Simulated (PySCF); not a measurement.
Gas-phase reaction: 2 SF₄ = SF₆ + SF₂

Energies from PySCF, thermal terms from the rigid-rotor harmonic-oscillator model, ideal gas at 1 bar. The comparison is the NASA 1993 polynomial table, which mixes measured and estimated data. S°(298 K) at PBE0/def2-TZVP differs from the NASA 1993 table for SF₄ (-5 J/mol/K); whether the harmonic model or the table's entry is off was not settled. † marks an energy on the PBE0/def2-TZVP geometry and frequencies; other levels use their own. CCSD(T) freezes the core. 6-31G* has spherical d functions here. All species are closed-shell singlets. B3LYP is the form with VWN-RPA correlation. CCSD(T) isn't extrapolated to the basis-set limit; its ΔH°(298 K) is -25.3 kJ in def2-SVP and 11.4 kJ in def2-TZVPP. The harmonic model lacks anharmonicity and excited electronic states, which grow with temperature; levels with a mode under 35 cm⁻¹ are left out. The table's entry may be an old estimate for SF₄, SF₂ (not checked at source).

```json
[
 {"level": "table", "ΔH°(298 K), kJ": "9.2", "minus table": "-", "ΔG°(1200 K), kJ": "75.2"},
 {"level": "B3LYP/def2-TZVP†", "ΔH°(298 K), kJ": "61.9", "minus table": "52.7", "ΔG°(1200 K), kJ": "113.4"},
 {"level": "CCSD(T)/def2-TZVPP†", "ΔH°(298 K), kJ": "11.4", "minus table": "2.2", "ΔG°(1200 K), kJ": "62.8"},
 {"level": "HF/6-31G*", "ΔH°(298 K), kJ": "-38.0", "minus table": "-47.2", "ΔG°(1200 K), kJ": "9.2"},
 {"level": "HF/def2-TZVP†", "ΔH°(298 K), kJ": "-41.9", "minus table": "-51.1", "ΔG°(1200 K), kJ": "9.6"},
 {"level": "M06-2X/def2-TZVP†", "ΔH°(298 K), kJ": "15.5", "minus table": "6.3", "ΔG°(1200 K), kJ": "66.9"}
]
```
